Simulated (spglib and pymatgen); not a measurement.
Space group R-3m, hexagonal axes (No. 166); a = b = 5.270 Å, c = 11.432 Å, α = β = 90.00°, γ = 120.00°

| atom | site | symmetry | x | y | z |
|---|---|---|---|---|---|
| Er | 6c | 3m | 0.0000 | 0.0000 | 0.3708 |
| Al | 3a | -3m | 0.0000 | 0.0000 | 0.0000 |
| Co | 9d | .2/m | 0.5000 | 0.5000 | 0.5000 |

Q: What layers does a cut along (100) meet, and what is the surface unit cell?

A: Surface mesh 5.270 Å × 11.432 Å, angle 90.0°, area 60.24 Å². The stacking repeats (up to a lateral shift) every 1.521 Å. Layers (atoms within 0.1 Å grouped), per mesh:

```json
[
 {"layer": "1", "height (Å)": "0.00", "atoms": "Al Co Er2", "gap to next (Å)": "0.76"},
 {"layer": "2", "height (Å)": "0.76", "atoms": "Co2", "gap to next (Å)": "0.76"}
]
```

The structure is the DFT-relaxed one (GGA, GGA+U or r2SCAN) of Materials Project entry mp-1225069. (spglib and pymatgen; tolerance 0.01 Å.)
